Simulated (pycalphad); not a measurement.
All values are pycalphad results on the COST 507 light-alloy database (1999) (1 atm), not direct measurements. The data set is of 1999 and partly superseded. Phase fractions are per mole of atoms. Diffusion is slow at the low end, where real alloys seldom reach equilibrium.

Question: Give the equilibrium state of Ta-20.25Ti (wt.%) at 2525 K.

Answer: LIQUID, fraction 0.934, with 21.0 Ti wt.%; BCC_A2, fraction 0.066, with 11.8 Ti wt.%.

Question: Give the equilibrium state of Ta-20.25Ti (wt.%) at 500 K.

Answer: 
```
T = 500.00 K, P = 101325 Pa, N = 1 mol of atoms
G = -19685 J/mol, H = 5778 J/mol, S = 50.92 J/(mol K)  (SER reference)
chemical potentials (J/mol): Ta -22393, Ti -16864
phase             fraction      x(Ta)      x(Ti)
BCC_A2              0.5356     0.9480     0.0520
HCP_A3              0.4644     0.0053     0.9947
```

BCC_A2 is bcc; HCP_A3 is hcp.
